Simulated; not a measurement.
System: CH₄O₂Si, charge 0, singlet. CH4O2Si (SMILES O=C(O)[SiH3]).
B3LYP-D3(BJ)/def2-TZVP minimum from the program:
```
C
O 1 1.2038
O 1 1.3569 2 122.38
H 3 0.9740 1 107.60 2 -0.03
Si 1 1.9270 2 125.28 3 -179.93
H 5 1.4740 1 107.24 2 -0.69
H 5 1.4781 6 111.17 1 118.65
H 5 1.4782 6 111.15 7 122.84
```
Charge 0, spin multiplicity 1.

Total energies in cc-pV(D+d)Z, 24 correlated electrons, 8 frozen orbitals. UHF or UKS for unpaired electrons; spin-orbit terms are left out. Correlated methods leave the cores frozen. No relativity.

```json
[
 {"method": "HF", "program": "unnamed code", "energy (Eh)": "-478.87616", "minus CCSDT(Q) (mEh)": "651.93"},
 {"method": "MP2", "program": "unnamed code", "energy (Eh)": "-479.47381", "minus CCSDT(Q) (mEh)": "54.28"},
 {"method": "CCSD", "program": "unnamed code", "energy (Eh)": "-479.50609", "minus CCSDT(Q) (mEh)": "22.00"},
 {"method": "CCSD(T)", "program": "unnamed code", "energy (Eh)": "-479.52524", "minus CCSDT(Q) (mEh)": "2.85"},
 {"method": "CCSDT(Q)", "program": "unnamed code", "energy (Eh)": "-479.52810", "minus CCSDT(Q) (mEh)": "0.00"}
]
```

Rough core times of the program's runs on a shared machine: CCSD(T) under 20 s, CCSDT(Q) 20 min.
